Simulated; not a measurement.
# C on Al(111): change of the work function, part 2 of 4

How does C on the fcc site change the work function of Al(111) as the layer fills?

Plane-wave DFT, PBE, built-in PAW (set soft_1); PAW set soft_1.

So far, work function, upper face (eV): step 2 (the clean slab) 4.02.

## 3. Adsorbate added, k-mesh 4×4×1, coverage 0.111 ML

System of this step: Al36C (C/Al(111)). The cell holds 37 atoms: 36 Al and 1 C. Its edges and angles: a = 8.591 Å, b = 8.591 Å, c = 26.133 Å, α = 90.0°, β = 90.0°, γ = 60.0°. Vacuum lies along c.

The clean slab as it ended is repeated in the plane and the adsorbate is set on one face; the cell's size fixes the coverage, and the k-mesh shrinks with it to keep the sampling density about even. Adsorbate and upper layers relax, since the dipole depends on the height.

The input, input.yaml:

```yaml
crystal:
  lattice:
    - [8.5913473915, 0.0, 0.0]
    - [4.2956736957, 7.4403250937, 0.0]
    - [0.0, 0.0, 26.1327963654]
  atoms:
    - { symbol: Al, position: [0.0, 0.0, 0.3443948315] }
    - { symbol: Al, position: [0.1111111111, 0.1111111111, 0.4338712334] }
    - { symbol: Al, position: [0.2222222222, 0.2222222222, 0.5213171334] }
    - { symbol: Al, position: [0.0, 0.0, 0.6105957713] }
    - { symbol: Al, position: [0.0, 0.3333333333, 0.3443948315] }
    - { symbol: Al, position: [0.1111111111, 0.4444444444, 0.4338712334] }
    - { symbol: Al, position: [0.2222222222, 0.5555555556, 0.5213171334] }
    - { symbol: Al, position: [0.0, 0.3333333333, 0.6105957713] }
    - { symbol: Al, position: [0.0, 0.6666666667, 0.3443948315] }
    - { symbol: Al, position: [0.1111111111, 0.7777777778, 0.4338712334] }
    - { symbol: Al, position: [0.2222222222, 0.8888888889, 0.5213171334] }
    - { symbol: Al, position: [0.0, 0.6666666667, 0.6105957713] }
    - { symbol: Al, position: [0.3333333333, 0.0, 0.3443948315] }
    - { symbol: Al, position: [0.4444444444, 0.1111111111, 0.4338712334] }
    - { symbol: Al, position: [0.5555555556, 0.2222222222, 0.5213171334] }
    - { symbol: Al, position: [0.3333333333, 0.0, 0.6105957713] }
    - { symbol: Al, position: [0.3333333333, 0.3333333333, 0.3443948315] }
    - { symbol: Al, position: [0.4444444444, 0.4444444444, 0.4338712334] }
    - { symbol: Al, position: [0.5555555556, 0.5555555556, 0.5213171334] }
    - { symbol: Al, position: [0.3333333333, 0.3333333333, 0.6105957713] }
    - { symbol: Al, position: [0.3333333333, 0.6666666667, 0.3443948315] }
    - { symbol: Al, position: [0.4444444444, 0.7777777778, 0.4338712334] }
    - { symbol: Al, position: [0.5555555556, 0.8888888889, 0.5213171334] }
    - { symbol: Al, position: [0.3333333333, 0.6666666667, 0.6105957713] }
    - { symbol: Al, position: [0.6666666667, 0.0, 0.3443948315] }
    - { symbol: Al, position: [0.7777777778, 0.1111111111, 0.4338712334] }
    - { symbol: Al, position: [0.8888888889, 0.2222222222, 0.5213171334] }
    - { symbol: Al, position: [0.6666666667, 0.0, 0.6105957713] }
    - { symbol: Al, position: [0.6666666667, 0.3333333333, 0.3443948315] }
    - { symbol: Al, position: [0.7777777778, 0.4444444444, 0.4338712334] }
    - { symbol: Al, position: [0.8888888889, 0.5555555556, 0.5213171334] }
    - { symbol: Al, position: [0.6666666667, 0.3333333333, 0.6105957713] }
    - { symbol: Al, position: [0.6666666667, 0.6666666667, 0.3443948315] }
    - { symbol: Al, position: [0.7777777778, 0.7777777778, 0.4338712334] }
    - { symbol: Al, position: [0.8888888889, 0.8888888889, 0.5213171334] }
    - { symbol: Al, position: [0.6666666667, 0.6666666667, 0.6105957713] }
    - { symbol: C, position: [0.1111111111, 0.1111111111, 0.6556051685] }
kpoints:
  mp_grid: { grid: [4, 4, 1] }
hamiltonian:
  xc: pbe
  pseudopotentials: { kind: paw, paw: { folder: soft_1 } }
scf:
  occupations: { method: fermi_dirac, width: 0.1 }
  convergence: { dr2_threshold: 1.0e-08 }
efield:
  axis: 3
  dipole_correction: true
  ramp_position: 0.97
  ramp_width: 0.06
relax:
  f_tol: 0.02
  max_steps: 60
  constraints:
    - { sites: [0, 1, 4, 5, 8, 9, 12, 13, 16, 17, 20, 21, 24, 25, 28, 29, 32, 33] }
output:
  write_potential: true
  write_density: true
  volumetric_format: npy
```

On the command line:

```sh
> dft run input.yaml --threads 2 --pin off --max-ram 4096MiB --backend cpu --events-out ev --progress --plain --runs-dir out
```

Numbers of over 12 decimals in the logs are rounded to 6 here.

What it wrote:

```text
[...]
Crystal: 37 atoms, lattice volume = 1670.472 Å³
Basis set: ecut = 420 eV, 32673 PW (Γ), exchange–correlation on 120×120×360 points (8 copies of the dense FFT grid, shifted against one another)
Bands: 93, of which v1, the nominal top of the filled ones, is band 56 counted from 1 (55 counted from 0)
Symmetry: 6 space group operations
[...]
k-points: 4 of 16 (time reversal used)
[...]
SCF iter   1: F=—  HF=-19600.697218 eV  |F-HF|=—  |Δ(HF+E_count)|=         —  Δρ=2.64e-2  dr2=5.19e1  ethr=3.10e-3  p=-0.000 e·Å  D=-1.17e-9 V/Å  ΔV_dip=0.00 eV  dr2_dipole=4.18e0  V_vac-E_F(+/−)=6.65/6.65 eV  ⟨swp⟩=8.0  Hψ=2150  notcnv=0  defer=6
[...]
SCF iter  10: F=-19592.605803 eV  HF=-19592.605803 eV  |F-HF|=2.91e-8  |Δ(HF+E_count)|=   9.65e-8  Δρ=3.30e-7  dr2=4.33e-9  ethr=8.93e-12  p=-0.221 e·Å  D=-2.40e-2 V/Å  ΔV_dip=0.63 eV  dr2_dipole=2.56e-10  V_vac-E_F(+/−)=4.60/3.97 eV  ⟨swp⟩=11.2  Hψ=2542  notcnv=0
SCF 1 converged in 10 iterations: F = -19592.605803 eV  dr2 = 4.33e-9
[...]
relax step   1: F+E_penalty+E_count = -19592.60580276 eV  Δ(F+E_penalty+E_count) = +0.000e0 eV  max|allowed force component| = 1.747e0 eV/Å  Δτ_max = 0.0000 Å  (10 SCF iters, accepted)
[...]
SCF iter   7: F=-19592.842249 eV  HF=-19592.842249 eV  |F-HF|=2.36e-8  |Δ(HF+E_count)|=   1.83e-7  Δρ=3.76e-7  dr2=4.98e-9  ethr=8.93e-12  p=-0.202 e·Å  D=-2.19e-2 V/Å  ΔV_dip=0.57 eV  dr2_dipole=3.63e-10  V_vac-E_F(+/−)=4.54/3.96 eV  ⟨swp⟩=11.0  Hψ=2493  notcnv=0
SCF 2 converged in 7 iterations: F = -19592.842249 eV  dr2 = 4.98e-9
[...]
relax step   2: F+E_penalty+E_count = -19592.84224895 eV  Δ(F+E_penalty+E_count) = -2.364e-1 eV  max|allowed force component| = 1.243e0 eV/Å  Δτ_max = 0.1000 Å  (7 SCF iters, accepted)
SCF iter   1: F=—  HF=-19593.057415 eV  |F-HF|=—  |Δ(HF+E_count)|=         —  Δρ=3.61e-3  dr2=4.17e-1  ethr=7.78e-4  p=-0.202 e·Å  D=-2.19e-2 V/Å  ΔV_dip=0.57 eV  dr2_dipole=2.09e-3  V_vac-E_F(+/−)=4.54/3.97 eV  ⟨swp⟩=4.0  Hψ=988  notcnv=0  defer=21
[...]
SCF iter   8: F=-19592.961536 eV  HF=-19592.961536 eV  |F-HF|=5.90e-9  |Δ(HF+E_count)|=   5.00e-8  Δρ=1.71e-7  dr2=1.29e-9  ethr=8.93e-12  p=-0.152 e·Å  D=-1.65e-2 V/Å  ΔV_dip=0.43 eV  dr2_dipole=5.85e-12  V_vac-E_F(+/−)=4.39/3.96 eV  ⟨swp⟩=10.2  Hψ=2335  notcnv=0
SCF 3 converged in 8 iterations: F = -19592.961536 eV  dr2 = 1.29e-9
[...]
relax step   3: F+E_penalty+E_count = -19592.96153625 eV  Δ(F+E_penalty+E_count) = -1.193e-1 eV  max|allowed force component| = 2.723e-1 eV/Å  Δτ_max = 0.1605 Å  (8 SCF iters, accepted)
[...]
relax step   4: F+E_penalty+E_count = -19592.97222388 eV  Δ(F+E_penalty+E_count) = -1.069e-2 eV  max|allowed force component| = 2.973e-2 eV/Å  Δτ_max = 0.0257 Å  (7 SCF iters, accepted)
SCF iter   1: F=—  HF=-19592.973649 eV  |F-HF|=—  |Δ(HF+E_count)|=         —  Δρ=3.32e-4  dr2=3.47e-3  ethr=9.07e-5  p=-0.148 e·Å  D=-1.60e-2 V/Å  ΔV_dip=0.42 eV  dr2_dipole=1.10e-4  V_vac-E_F(+/−)=4.39/3.97 eV  ⟨swp⟩=3.0  Hψ=764  notcnv=0  defer=21
[...]
SCF iter   6: F=-19592.972653 eV  HF=-19592.972653 eV  |F-HF|=1.13e-8  |Δ(HF+E_count)|=   1.69e-7  Δρ=2.30e-7  dr2=1.80e-9  ethr=8.93e-12  p=-0.143 e·Å  D=-1.55e-2 V/Å  ΔV_dip=0.40 eV  dr2_dipole=1.02e-10  V_vac-E_F(+/−)=4.37/3.97 eV  ⟨swp⟩=10.5  Hψ=2359  notcnv=0
SCF 5 converged in 6 iterations: F = -19592.972653 eV  dr2 = 1.80e-9
relax step   5: F+E_penalty+E_count = -19592.97265349 eV  Δ(F+E_penalty+E_count) = -4.296e-4 eV  max|allowed force component| = 8.015e-3 eV/Å  Δτ_max = 0.0203 Å  (6 SCF iters, accepted)
NSCF: frozen V_eff on 4 k-points
[...]
WARN: The input density's exchange-correlation potential varies sharply where the density is thin. Do not read a vacuum level from v_tot or v_xc, or from such a field of the output density. On a cell that repeats whose density bears no net charge and no dipole along the vacuum's axis use v_es (v_loc + v_h of the components); under efield.dipole_correction with no amplitude use v_es + v_field, which holds any external [...]
SCF converged after 6 iterations
Free energy (F): -19592.972653 eV
[...]
Internal energy: -19592.446897 eV  (E = F + TS)
E sigma→0 (E₀):  -19592.709775 eV
Entropy (-TS):   -0.525757 eV (-14.210 meV/atom)
Fermi energy:    0.222366 eV
Dipole field:    D = -0.015471 V/Å  (p = -0.142825 e·Å, saw-weighted, corrected)
Work function:   Φ+ = 4.3728 eV   Φ− = 3.9684 eV
[...]
--- Forces (eV/Å), atoms counted from 1 ---
  atom   1  Al     0.07433005     0.04291448    -0.00334582
  atom   2  Al    -0.00000000     0.00000000    -0.07975880
  atom   3  Al    -0.00285011    -0.00164551    -0.00027062
  atom   4  Al     0.00012273     0.00007086    -0.00250937
  atom   5  Al     0.00000000    -0.08582895    -0.00334582
  atom   6  Al    -0.09924662    -0.09257953    -0.03112949
  atom   7  Al     0.00045136    -0.00026059     0.00167502
  atom   8  Al     0.00000000    -0.00014171    -0.00250937
  atom   9  Al     0.01161826    -0.00670781     0.07847608
  atom  10  Al     0.03055291     0.13223986    -0.03112949
  atom  11  Al    -0.00000000     0.00329103    -0.00027062
  atom  12  Al    -0.00302686     0.00174756     0.00371117
  atom  13  Al    -0.07433005     0.04291448    -0.00334582
  atom  14  Al    -0.12979954    -0.03966033    -0.03112949
  atom  15  Al    -0.00000000     0.00052118     0.00167502
  atom  16  Al    -0.00012273     0.00007086    -0.00250937
  atom  17  Al    -0.07133025    -0.04118254     0.01569182
  atom  18  Al    -0.00000000     0.00000000    -0.07805770
  atom  19  Al    -0.00045136    -0.00026059     0.00167502
  atom  20  Al    -0.00346412    -0.00200001    -0.00238042
  atom  21  Al    -0.00000000     0.08236508     0.01569182
  atom  22  Al    -0.03055291     0.13223986    -0.03112949
  atom  23  Al    -0.00087710     0.00050639    -0.00131200
  atom  24  Al    -0.00000000     0.00400002    -0.00238042
  atom  25  Al    -0.00000000     0.01341562     0.07847608
  atom  26  Al     0.12979954    -0.03966033    -0.03112949
  atom  27  Al     0.00285011    -0.00164551    -0.00027062
  atom  28  Al     0.00000000    -0.00349512     0.00371117
  atom  29  Al     0.07133025    -0.04118254     0.01569182
  atom  30  Al     0.09924662    -0.09257953    -0.03112949
  atom  31  Al     0.00000000    -0.00101278    -0.00131200
  atom  32  Al     0.00346412    -0.00200001    -0.00238042
  atom  33  Al    -0.01161826    -0.00670781     0.07847608
  atom  34  Al    -0.00000000     0.00000000     0.06736267
  atom  35  Al     0.00087710     0.00050639    -0.00131200
  atom  36  Al     0.00302686     0.00174756     0.00371117
  atom  37  C      0.00000000     0.00000000     0.00801451
  max |Σ_I F_I| component: 8.65e-6 eV/Å
--- Band table (eV) ---
  k-point 0: bands = [... 52 lower, -0.3619, -0.3619, -0.1846, -0.1494, -0.1170, -0.1170, 0.0410, 0.0410, ... 33 higher]
  k-point 1: bands = [... 52 lower, -0.2412, -0.1820, -0.0261, -0.0063, 0.0943, 0.1221, 0.2724, 0.5376, ... 33 higher]
  k-point 2: bands = [... 52 lower, -0.2855, 0.1111, 0.3672, 0.3907, 0.4364, 0.4439, 0.7620, 0.8557, ... 33 higher]
  k-point 3: bands = [... 52 lower, -0.1304, 0.1592, 0.2555, 0.3271, 0.4323, 0.5354, 0.6387, 0.7436, ... 33 higher]
--- Relaxed structure (5 steps of the walk, 5 accepted, 0 SCFs on fresh bases) ---
  F+E_penalty+E_count = -19592.97265349 eV   max|allowed force component| = 8.015e-3 eV/Å
  atoms:
    - { symbol: Al, position: [1.1111113280699722e-11, 1.1111113280699722e-11, 0.3443948315] }
    - { symbol: Al, position: [0.111111, 0.111111, 0.4338712334] }
    - { symbol: Al, position: [0.221125, 0.221125, 0.522169] }
    - { symbol: Al, position: [-0.00741078, -0.00741078, 0.616491] }
    - { symbol: Al, position: [1.1111112030448567e-11, 0.333333, 0.3443948315] }
    - { symbol: Al, position: [0.111111, 0.444444, 0.4338712334] }
    - { symbol: Al, position: [0.220445, 0.556444, 0.519598] }
    - { symbol: Al, position: [-0.00741078, 0.348155, 0.616491] }
    - { symbol: Al, position: [-2.2222168549745902e-11, 0.666667, 0.3443948315] }
    - { symbol: Al, position: [0.111111, 0.777778, 0.4338712334] }
    - { symbol: Al, position: [0.221125, 0.891084, 0.522169] }
    - { symbol: Al, position: [0.00318646, 0.665073, 0.610432] }
    - { symbol: Al, position: [0.333333, 1.1111113280699722e-11, 0.3443948315] }
    - { symbol: Al, position: [0.444444, 0.111111, 0.4338712334] }
    - { symbol: Al, position: [0.556444, 0.220445, 0.519598] }
    - { symbol: Al, position: [0.348155, -0.00741078, 0.616491] }
    - { symbol: Al, position: [0.333333, 0.333333, 0.3443948315] }
    - { symbol: Al, position: [0.444444, 0.444444, 0.4338712334] }
    - { symbol: Al, position: [0.556444, 0.556444, 0.519598] }
    - { symbol: Al, position: [0.335788, 0.335788, 0.606924] }
    - { symbol: Al, position: [0.333333, 0.666667, 0.3443948315] }
    - { symbol: Al, position: [0.444444, 0.777778, 0.4338712334] }
    - { symbol: Al, position: [0.553039, 0.890147, 0.521797] }
    - { symbol: Al, position: [0.335788, 0.661757, 0.606924] }
    - { symbol: Al, position: [0.666667, -2.2222204306928902e-11, 0.3443948315] }
    - { symbol: Al, position: [0.777778, 0.111111, 0.4338712334] }
    - { symbol: Al, position: [0.891084, 0.221125, 0.522169] }
    - { symbol: Al, position: [0.665073, 0.00318646, 0.610432] }
    - { symbol: Al, position: [0.666667, 0.333333, 0.3443948315] }
    - { symbol: Al, position: [0.777778, 0.444444, 0.4338712334] }
    - { symbol: Al, position: [0.890147, 0.553039, 0.521797] }
    - { symbol: Al, position: [0.661757, 0.335788, 0.606924] }
    - { symbol: Al, position: [0.666667, 0.666667, 0.3443948315] }
    - { symbol: Al, position: [0.777778, 0.777778, 0.4338712334] }
    - { symbol: Al, position: [0.890147, 0.890147, 0.521797] }
    - { symbol: Al, position: [0.665073, 0.665073, 0.610432] }
    - { symbol: C, position: [0.111111, 0.111111, 0.645950] }
```

It took 68 s on 2 threads of Intel Xeon 6975P-C (Granite Rapids), shared host; peak memory 2 GiB; 2.2 min of CPU time.

Step by step:

```
step  energy less that of the first step (eV)  largest force component (eV/Å)
   1                                   0.0000                          1.7466
   2                                  -0.2364                          1.2431
   3                                  -0.3557                          0.2723
   4                                  -0.3664                          0.0297
   5                                  -0.3669                          0.0080
```

Forces are held to the 6 operations that the run works with; a distortion that breaks them can't arise in this run.

The atoms that moved most (Å):

```
atom      dx      dy      dz  length
 C37   0.000   0.000  -0.252   0.252
 Al8   0.000   0.110   0.154   0.189
Al16   0.096  -0.055   0.154   0.189
 Al4  -0.096  -0.055   0.154   0.189
Al20   0.032   0.018  -0.096   0.103
Al24   0.000  -0.037  -0.096   0.103
Al32  -0.032   0.018  -0.096   0.103
Al19   0.011   0.007  -0.045   0.047
```

The relaxed structure:

```xyz
37
Lattice="8.5913 0.0000 0.0000 4.2957 7.4403 0.0000 0.0000 0.0000 26.1328" Properties=species:S:1:pos:R:3
Al    0.0000    0.0000    9.0000
Al    1.4319    0.8267   11.3383
Al    2.8496    1.6452   13.6457
Al   -0.0955   -0.0551   16.1106
Al    1.4319    2.4801    9.0000
Al    2.8638    3.3068   11.3383
Al    4.2842    4.1401   13.5786
Al    1.4319    2.5904   16.1106
Al    2.8638    4.9602    9.0000
Al    4.2957    5.7869   11.3383
Al    5.7276    6.6300   13.6457
Al    2.8843    4.9484   15.9523
Al    2.8638    0.0000    9.0000
Al    4.2957    0.8267   11.3383
Al    5.7276    1.6402   13.5786
Al    2.9593   -0.0551   16.1106
Al    4.2957    2.4801    9.0000
Al    5.7276    3.3068   11.3383
Al    7.1709    4.1401   13.5786
Al    4.3273    2.4984   15.8606
Al    5.7276    4.9602    9.0000
Al    7.1595    5.7869   11.3383
Al    8.5751    6.6230   13.6360
Al    5.7276    4.9237   15.8606
Al    5.7276    0.0000    9.0000
Al    7.1595    0.8267   11.3383
Al    8.6055    1.6452   13.6457
Al    5.7276    0.0237   15.9523
Al    7.1595    2.4801    9.0000
Al    8.5913    3.3068   11.3383
Al   10.0232    4.1148   13.6360
Al    7.1278    2.4984   15.8606
Al    8.5913    4.9602    9.0000
Al   10.0232    5.7869   11.3383
Al   11.4713    6.6230   13.6360
Al    8.5708    4.9484   15.9523
C     1.4319    0.8267   16.8805
```

Numbers from this step:

| Item | Value |
| --- | --- |
| energy at zero smearing | -19592.7098 eV |
| work function, upper face | 4.373 eV |
| work function, lower face | 3.968 eV |
| dipole along the normal | -0.1428 e·Å |
| step between the vacuum levels | 0.4043 eV |

Running mean over 2.338 Å of the planar mean; the ramp of the sawtooth is left out. The electron's electrostatic potential energy less the Fermi level by z:

z (Å), electron's electrostatic potential energy less the Fermi level (eV) and a bar from the least value:
```
      3.5       3.97 #############################
      4.0       3.97 #############################
      4.5       3.97 #############################
      5.0       3.96 #############################
      5.5       3.94 #############################
      6.0       3.88 ############################
      6.5       3.65 ###########################
      7.0       2.88 #########################
      7.5       1.02 ##################
      8.0      -1.01 ###########
      8.5      -2.97 #####
      9.0      -3.91 #
      9.5      -4.05 #
     10.0      -4.08 #
     10.5      -4.10 #
     11.0      -4.11 #
     11.5      -4.16 
     12.0      -4.29 
     12.5      -4.29 
     13.0      -4.28 
     13.5      -4.15 #
     14.0      -4.09 #
     14.5      -4.03 #
     15.0      -4.00 #
     15.5      -4.06 #
     16.0      -4.11 #
     16.5      -3.17 ####
     17.0      -1.17 ###########
     17.5       0.95 ##################
     18.0       2.97 #########################
     18.5       3.96 #############################
     19.0       4.26 ##############################
     19.5       4.34 ##############################
     20.0       4.36 ##############################
     20.5       4.37 ##############################
     21.0       4.37 ##############################
     21.5       4.37 ##############################
     22.0       4.37 ##############################
     22.5       4.37 ##############################
     23.0       4.37 ##############################
```

The relaxation took 5 steps and lowered the energy by 0.37 eV; the largest force on the free atoms ends at 0.0080 eV/Å.

The covered face has 4.37 eV, +0.35 eV against the clean one; the bare back face has moved by -0.05 eV, a measure of how thin the slab is.

(Part 2 of 4 ends here.)

[Logs are printed without paths, hosts, clocks, repeated set-up lines and the standing remarks that a program may print on its own settings, such as how far it seeks lower states.]

[Hosts, paths, dates, database ids (printed as entryN), source tags and the programs' standing remarks are cut or masked in the printed files.]

[Maps of the electrostatic potential energy from the program leave out the sawtooth potential of an applied field or a dipole correction, so their vacuum need not be flat; planar profiles and work functions include it.]
